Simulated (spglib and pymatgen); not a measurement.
An unreduced description of a crystal follows.

```cif
data_C4Ca2
_chemical_formula_sum 'C4 Ca2'
_space_group_name_H-M_alt 'P 1'
_space_group_IT_number 1
_cell_length_a 3.73958
_cell_length_b 6.71311
_cell_length_c 4.74713
_cell_angle_alpha 44.997
_cell_angle_beta 113.196
_cell_angle_gamma 106.172
loop_
_space_group_symop_operation_xyz
  'x, y, z'
loop_
_atom_site_label
_atom_site_type_symbol
_atom_site_fract_x
_atom_site_fract_y
_atom_site_fract_z
_atom_site_occupancy
C1 C 0.06009 0.83448 0.99662 1
C2 C 0.93623 0.33448 0.24890 1
C3 C 0.93623 0.04090 0.54248 1
C4 C 0.06009 0.54090 0.29020 1
Ca1 Ca 0.64368 0.18769 0.81059 1
Ca2 Ca 0.35264 0.68769 0.72851 1
```

**Question.** Find the space group, the conventional cell and the occupied Wyckoff positions.

**Answer.** Orthorhombic, point group mmm, Pearson symbol oS12; the primitive cell holds 6 atoms. Sites, in one of the equivalent choices of origin:

Space group Cmcm (No. 63); a = 3.740 Å, b = 8.727 Å, c = 4.747 Å, α = β = γ = 90.00°

```tsv
atom	site	symmetry	x	y	z
Ca	4c	m2m	0.0000	0.1455	0.2500
C	8f	m..	0.0000	0.4381	0.1032
```

The structure is the DFT-relaxed one (GGA, GGA+U or r2SCAN) of Materials Project entry mp-1077545. (spglib and pymatgen; tolerance 0.01 Å.)
